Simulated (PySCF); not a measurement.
Gas-phase reaction: CH3SiHCl2 + 4 (CH3)3Si + (CH3)3SiH → 4 Si(CH3)4 + 2 SiHCl

Computed with PySCF and rigid-rotor harmonic-oscillator thermochemistry at 1 bar. † marks an energy on the PBE0/def2-TZVP geometry and frequencies; other levels use their own. Open shells (unrestricted): (CH3)3Si (multiplicity 2); the rest are closed-shell singlets. (CH3)3Si, SiHCl: computed as isolated molecules; such fragments, hydroxides, amides, oligomers or adducts are transient or little studied in the gas.

PBE0/def2-TZVP gives ΔH°(298 K) = -234 kJ.

Task: What do ωB97X-V/def2-TZVP†, M06-2X/def2-TZVP†, LDA/def2-TZVP† give?

Result: ωB97X-V/def2-TZVP†: -294 kJ; M06-2X/def2-TZVP†: -278 kJ; LDA/def2-TZVP†: -282 kJ. For scale, ΔH°(298 K) is -234 kJ at this level, -341 kJ at ωB97M-V/def2-TZVP†, and runs from -357 to -148 kJ over the 18 levels computed († marks an energy on the PBE0/def2-TZVP geometry).
